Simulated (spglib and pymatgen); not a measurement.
## SnGe4Te4Se in R3m

Space group R3m, hexagonal axes (No. 160); a = 4.194 Å, b = 4.194 Å, c = 55.201 Å, α = 90.00°, β = 90.00°, γ = 120.00°

```csv
atom,site,symmetry,x,y,z
Sn,3a,3m,0.0000,0.0000,0.5932
Ge,3a,3m,0.0000,0.0000,0.1961
Ge,3a,3m,0.0000,0.0000,0.7965
Ge,3a,3m,0.0000,0.0000,0.3971
Ge,3a,3m,0.0000,0.0000,0.9974
Te,3a,3m,0.0000,0.0000,0.5032
Te,3a,3m,0.0000,0.0000,0.1037
Te,3a,3m,0.0000,0.0000,0.7042
Te,3a,3m,0.0000,0.0000,0.3045
Se,3a,3m,0.0000,0.0000,0.9007
```

Problem. Generate every atomic position in the conventional cell.

Solution. 30 atoms, in fractional coordinates:

```tsv
atom	x	y	z
Sn	0.0000	0.0000	0.5932
Sn	0.3333	0.6667	0.2599
Sn	0.6667	0.3333	0.9265
Ge	0.0000	0.0000	0.1961
Ge	0.3333	0.6667	0.8628
Ge	0.6667	0.3333	0.5294
Ge	0.0000	0.0000	0.7965
Ge	0.3333	0.6667	0.4632
Ge	0.6667	0.3333	0.1298
Ge	0.0000	0.0000	0.3971
Ge	0.3333	0.6667	0.0638
Ge	0.6667	0.3333	0.7304
Ge	0.0000	0.0000	0.9974
Ge	0.3333	0.6667	0.6641
Ge	0.6667	0.3333	0.3307
Te	0.0000	0.0000	0.5032
Te	0.3333	0.6667	0.1699
Te	0.6667	0.3333	0.8365
Te	0.0000	0.0000	0.1037
Te	0.3333	0.6667	0.7704
Te	0.6667	0.3333	0.4370
Te	0.0000	0.0000	0.7042
Te	0.3333	0.6667	0.3709
Te	0.6667	0.3333	0.0375
Te	0.0000	0.0000	0.3045
Te	0.3333	0.6667	0.9712
Te	0.6667	0.3333	0.6378
Se	0.0000	0.0000	0.9007
Se	0.3333	0.6667	0.5674
Se	0.6667	0.3333	0.2340
```

Structure: Materials Project mp-1218953, relaxed with DFT. By spglib and pymatgen, symprec 0.01 Å.
